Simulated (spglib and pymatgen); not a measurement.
```
CELL_PARAMETERS angstrom
      6.77113     0.00000     0.00000
      0.00000     7.52096     0.00000
     -0.85701     0.00000     7.16778
ATOMIC_POSITIONS crystal
  Pr 0.69153 0.45199 0.29971
  Pr 0.30847 0.54801 0.70029
  Pr 0.30847 0.95199 0.20029
  Pr 0.69153 0.04801 0.79971
  Cu 0.06649 0.15973 0.54701
  Cu 0.93351 0.84027 0.45299
  Cu 0.93351 0.65973 0.95299
  Cu 0.06649 0.34027 0.04701
  Se 0.41354 0.27653 0.00187
  Se 0.58646 0.72347 0.99813
  Se 0.58646 0.77653 0.49813
  Se 0.41354 0.22347 0.50187
  Se 0.90513 0.38708 0.72291
  Se 0.09487 0.61292 0.27709
  Se 0.09487 0.88708 0.77709
  Se 0.90513 0.11292 0.22291
```

Problem. Compute the reciprocal basis b1, b2, b3 (a_i·b_j = 2π δ_ij).

Solution. rows in 1/Å:
```
0.9279  0.0000  0.1109
0.0000  0.8354  0.0000
0.0000  0.0000  0.8766
```

Zone volume 0.6795 Å⁻³.

Problem. How many irreducible k-points remain of a Γ-centred 5×5×5 mesh, with time reversal?

Solution. 39 of 125.

The structure is the DFT-relaxed one (GGA, GGA+U or r2SCAN) of Materials Project entry mp-11792. By spglib and pymatgen, symprec 0.01 Å.
